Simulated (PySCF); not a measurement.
Gas-phase reaction: GaHCl2 + 2 HCl = GaH3 + 4 Cl

Method: PySCF energies (xtb for GFN2) plus ideal-gas RRHO corrections (1 bar). † marks an energy on the PBE0/def2-TZVP geometry and frequencies; other levels use their own. Open shells (unrestricted): Cl (multiplicity 2); the rest are closed-shell singlets. GFN2 has no spin-polarisation term. Spin-orbit splitting is ignored; it lowers the true energy and changes the entropy of Cl. Ga: all electrons, no relativistic terms. GaHCl2, GaH3: computed as isolated molecules; such fragments, hydroxides, amides, oligomers or adducts are transient or little studied in the gas.

HF/def2-TZVP† gives ΔH°(298 K) = 780 kJ.

Q: What do BLYP/def2-TZVP†, GFN2-xTB, PBE/def2-TZVP† give?

A: BLYP/def2-TZVP†: 1022 kJ; GFN2-xTB: 1109 kJ; PBE/def2-TZVP†: 1098 kJ. For scale, ΔH°(298 K) is 780 kJ at this level, 1084 kJ at ωB97M-V/def2-TZVP†, and runs from 714 to 1253 kJ over the 20 levels computed.
